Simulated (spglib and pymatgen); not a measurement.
# TmCdCu4 in F-43m

```cif
data_Cd4Cu16Tm4
_chemical_formula_sum 'Tm4 Cd4 Cu16'
_space_group_name_H-M_alt 'F-43m'
_space_group_IT_number 216
_space_group_name_Hall 'F -4 2 3'
_cell_length_a 7.09519
_cell_length_b 7.09519
_cell_length_c 7.09519
_cell_angle_alpha 90.000
_cell_angle_beta 90.000
_cell_angle_gamma 90.000
loop_
_atom_site_label
_atom_site_type_symbol
_atom_site_symmetry_multiplicity
_atom_site_Wyckoff_symbol
_atom_site_fract_x
_atom_site_fract_y
_atom_site_fract_z
_atom_site_occupancy
Tm1 Tm 4 a 0.00000 0.00000 0.00000 1
Cd1 Cd 4 d 0.75000 0.75000 0.75000 1
Cu1 Cu 16 e 0.37592 0.37592 0.37592 1
```

Q: Decompose the zone-centre vibrations into irreducible representations and say which are IR or Raman active.

A: Point group -43m, 6 atoms in the primitive cell, 18 modes. Γ = A1 + E + T1 + 4T2. Acoustic: T2. IR active: 3T2. Raman active: A1 + E + 3T2. Silent: T1. (Labels as in phonopy's character tables, standard setting.)

Structure: Materials Project mp-1206022, relaxed with DFT. (spglib and pymatgen; tolerance 0.01 Å.)
